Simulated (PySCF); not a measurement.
Gas-phase reaction: 2 H3SiOH + H2O2 → 2 SiH + 4 H2O

Computed with PySCF and rigid-rotor harmonic-oscillator thermochemistry at 1 bar. S°(298 K) at PBE0/def2-TZVP differs from the NASA 1993 table for H2O2 (-8 J/mol/K); whether the harmonic model or the table's entry is off was not settled. † marks an energy on the PBE0/def2-TZVP geometry and frequencies; other levels use their own. CCSD(T) freezes the core. 6-31G* has spherical d functions here. Open shells (unrestricted): SiH (multiplicity 2, electronic degeneracy 4); the rest are closed-shell singlets. Spin-orbit splitting is ignored; it lowers the true energy and changes the entropy of SiH. B3LYP is the form with VWN-RPA correlation. No R ln 2 is added for the mirror-image form of H2O2. H3SiOH: computed as isolated molecules; such fragments, hydroxides, amides, oligomers or adducts are transient or little studied in the gas. CCSD(T) isn't extrapolated to the basis-set limit; its ΔH°(298 K) is 456.4 kJ in def2-SVP and 468.6 kJ in def2-TZVPP. The harmonic model lacks anharmonicity and excited electronic states, which grow with temperature; levels with a mode under 35 cm⁻¹ are left out. Internal rotation in H3SiOH, H2O2 is treated as a harmonic vibration of one conformer, which makes the entropy rough.

ΔH° and ΔS° at 298 K: B3LYP/6-31G* 541 kJ, 412 J/K; B3LYP/def2-TZVP† 490 kJ, 409 J/K; CCSD(T)/def2-SVP† 456 kJ, 409 J/K.

### Question
With the heat capacities included, give log10 K (1 bar) at 500, 800, 1200, 1800, 2000 K from B3LYP/6-31G*, B3LYP/def2-TZVP†, CCSD(T)/def2-SVP†.

### Answer
```csv
T (K),B3LYP/6-31G*,B3LYP/def2-TZVP†,CCSD(T)/def2-SVP†
500,-34.9,-29.7,-26.2
800,-13.7,-10.5,-8.3
1200,-2.2,-0.1,1.4
1800,5.2,6.5,7.5
2000,6.6,7.8,8.7
```
